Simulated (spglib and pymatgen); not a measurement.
The cell below is in an arbitrary setting: basis, origin, orientation and order of atoms are not standard.

```
CELL_PARAMETERS angstrom
      0.00000    -5.20204     5.20204
      5.20204     0.00000     5.20204
      0.00000    10.40408     0.00000
ATOMIC_POSITIONS crystal
  Ca 0.29195 0.71016 0.64574
  Ca 0.79195 0.71016 0.14574
  Ca 0.79195 0.21016 0.64574
  Ca 0.29195 0.21016 0.64574
  F  0.29195 0.46016 0.52074
  F  0.29195 0.96016 0.77074
  O  0.29195 0.96016 0.48059
  O  0.71165 0.54046 0.48059
  O  0.87225 0.46016 0.81089
  O  0.87225 0.96016 0.06089
  O  0.29195 0.46016 0.81089
  O  0.71165 0.46016 0.23059
  O  0.29195 0.96016 0.06089
  O  0.71165 0.96016 0.48059
  O  0.71165 0.04046 0.23059
  O  0.87225 0.37986 0.06089
  O  0.29195 0.46016 0.23059
  O  0.87225 0.87986 0.81089
  Ta 0.29195 0.71016 0.14574
  Ta 0.79195 0.21016 0.14574
  Ta 0.79195 0.71016 0.64574
  Ta 0.29195 0.21016 0.14574
```

Determine the space group and list the independent atoms.

Cubic, point group m-3m, Pearson symbol cF88; the primitive cell holds 22 atoms. Sites, in one of the equivalent choices of origin:

Space group Fd-3m, origin choice 1 (No. 227); a = 10.4041 Å, b = 10.4041 Å, c = 10.4041 Å, α = 90.00°, β = 90.00°, γ = 90.00°

```tsv
atom	site	symmetry	x	y	z
Ca	16d	.-3m	0.6250	0.6250	0.6250
Ta	16c	.-3m	0.1250	0.1250	0.1250
O	48f	2.mm	0.0000	0.0000	0.2098
F	8b	-43m	0.5000	0.5000	0.5000
```

Structure: Materials Project mp-14560, relaxed with DFT. Analysis: spglib and pymatgen, 0.01 Å.
